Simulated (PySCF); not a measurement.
Gas-phase reaction: GeF4 + 2 H ⇌ GeH2F2 + F2

Method: PySCF energies plus ideal-gas RRHO corrections (1 bar). † marks an energy on the PBE0/def2-TZVP geometry and frequencies; other levels use their own. MP2 freezes the core. 6-31G* has spherical d functions here. Open shells (unrestricted): H (multiplicity 2); the rest are closed-shell singlets. B3LYP is the form with VWN-RPA correlation. Ge: all electrons, no relativistic terms. GeH2F2: computed as isolated molecules; such fragments, hydroxides, amides, oligomers or adducts are transient or little studied in the gas. MP2 isn't extrapolated to the basis-set limit.

| level | ΔH°(298 K), kJ |
|---|---|
| B3LYP/6-31G* | 164 |
| B3LYP/def2-TZVP† | 178 |
| BLYP/def2-TZVP† | (withheld) |
| HF/6-31G* | 331 |
| M06-2X/def2-TZVP† | (withheld) |
| MP2/def2-TZVPP† | (withheld) |
| PBE/def2-SVP | 170 |
| PBE/def2-TZVP† | 177 |
| PBE0/def2-SVP† | 192 |
| PBE0/def2-TZVP | (withheld) |
| ωB97M-V/def2-TZVP† | 200 |

Q: What belongs in the gaps?

A: 
- BLYP/def2-TZVP†, ΔH°(298 K), kJ: 156
- M06-2X/def2-TZVP†, ΔH°(298 K), kJ: 252
- MP2/def2-TZVPP†, ΔH°(298 K), kJ: 268
- PBE0/def2-TZVP, ΔH°(298 K), kJ: 205
